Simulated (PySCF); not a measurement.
Gas-phase reaction: 4 C3H4 (propyne) = 5 C2H2 (acetylene) + 2 CH3

Energies from PySCF (xtb for GFN2), thermal terms from the rigid-rotor harmonic-oscillator model, ideal gas at 1 bar. Table values come from the NASA 1993 polynomials. † marks an energy on the PBE0/def2-TZVP geometry and frequencies; other levels use their own. 6-31G* has spherical d functions here. Open shells (unrestricted): CH3 (multiplicity 2); the rest are closed-shell singlets. GFN2 has no spin-polarisation term. B3LYP is the form with VWN-RPA correlation. The harmonic model lacks anharmonicity and excited electronic states, which grow with temperature; levels with a mode under 35 cm⁻¹ are left out.

```csv
level,"ΔH°(298 K), kJ",minus table,"ΔG°(1200 K), kJ"
table,696.8,-,193.6
B3LYP/6-31G*,752.2,55.4,234.1
BLYP/def2-TZVP†,649.3,-47.5,140.2
GFN2-xTB,923.3,226.5,415.2
HF/6-31G*,596.5,-100.3,78.1
HF/def2-TZVP†,546.1,-150.7,37.0
M06-2X/def2-TZVP†,724.2,27.4,215.1
PBE0/def2-QZVP†,750.8,54.0,241.7
```
